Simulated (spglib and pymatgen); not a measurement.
Space group P4/nmm, origin choice 1 (No. 129); a = 4.555 Å, b = 4.555 Å, c = 8.320 Å, α = 90.00°, β = 90.00°, γ = 90.00°

```json
[
 {"atom": "La", "site": "2c", "symmetry": "4mm", "x": "0.5000", "y": "0.0000", "z": "0.2409"},
 {"atom": "Te", "site": "2c", "symmetry": "4mm", "x": "0.0000", "y": "0.5000", "z": "0.3619"},
 {"atom": "Cl", "site": "2a", "symmetry": "-4m2", "x": "0.0000", "y": "0.0000", "z": "0.0000"}
]
```

All Te atoms are moved by 0.15 Å along [111], the rest is kept.

**Question.** What space group results, and how do the sites split?

**Answer.** Monoclinic, point group m (order 2, from 16), Pearson symbol mS12. Sites in one of the equivalent settings:

Space group Cm (No. 8); a = b = 6.442 Å, c = 8.320 Å, α = β = γ = 90.00°

```json
[
 {"atom": "La", "site": "2a", "symmetry": "m", "x": "0.0000", "y": "0.5000", "z": "0.7591"},
 {"atom": "La", "site": "2a", "symmetry": "m", "x": "0.0000", "y": "0.0000", "z": "0.2409"},
 {"atom": "Te", "site": "2a", "symmetry": "m", "x": "0.0143", "y": "0.5000", "z": "0.3762"},
 {"atom": "Te", "site": "2a", "symmetry": "m", "x": "0.0143", "y": "0.0000", "z": "0.6523"},
 {"atom": "Cl", "site": "4b", "symmetry": "1", "x": "0.2500", "y": "0.2500", "z": "0.0000"}
]
```

The structure is the DFT-relaxed one (GGA, GGA+U or r2SCAN) of Materials Project entry mp-1018752. (spglib and pymatgen; tolerance 0.01 Å.)
